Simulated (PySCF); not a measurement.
Gas-phase reaction: MoO₃ + H₂O₂ = MoO₂(OH)₂ + O

Method: PySCF energies plus ideal-gas RRHO corrections (1 bar). † marks an energy on the PBE0/def2-TZVP geometry and frequencies; other levels use their own. MP2 and CCSD(T) freeze the core. Open shells (unrestricted): O (multiplicity 3); the rest are closed-shell singlets. Spin-orbit splitting is ignored; it lowers the true energy and changes the entropy of O. Mo: scalar-relativistic def2 core potential, no spin-orbit coupling. MP2 isn't extrapolated to the basis-set limit. CCSD(T) isn't extrapolated to the basis-set limit. Strong static correlation: MoO₃. Warning, large T1 diagnostic: MoO₂(OH)₂, MoO₃ (CCSD(T)/def2-SVP†, CCSD(T)/def2-TZVPP†).

```
level                ΔH°(298 K), kJ
-------------------  --------------
CCSD(T)/def2-SVP†              -179
CCSD(T)/def2-TZVPP†             ___
HF/def2-TZVP†                   ___
M06-2X/def2-TZVP†               ___
MP2/def2-SVP†                  -138
PBE0/def2-QZVP†                 ___
PBE0/def2-TZVP                 -154
LDA/def2-TZVP†                  -49
ωB97X-V/def2-TZVP†             -160
```

Task: Complete the blanks.

Result: 
- CCSD(T)/def2-TZVPP†, ΔH°(298 K), kJ: -160
- HF/def2-TZVP†, ΔH°(298 K), kJ: -424
- M06-2X/def2-TZVP†, ΔH°(298 K), kJ: -169
- PBE0/def2-QZVP†, ΔH°(298 K), kJ: -156
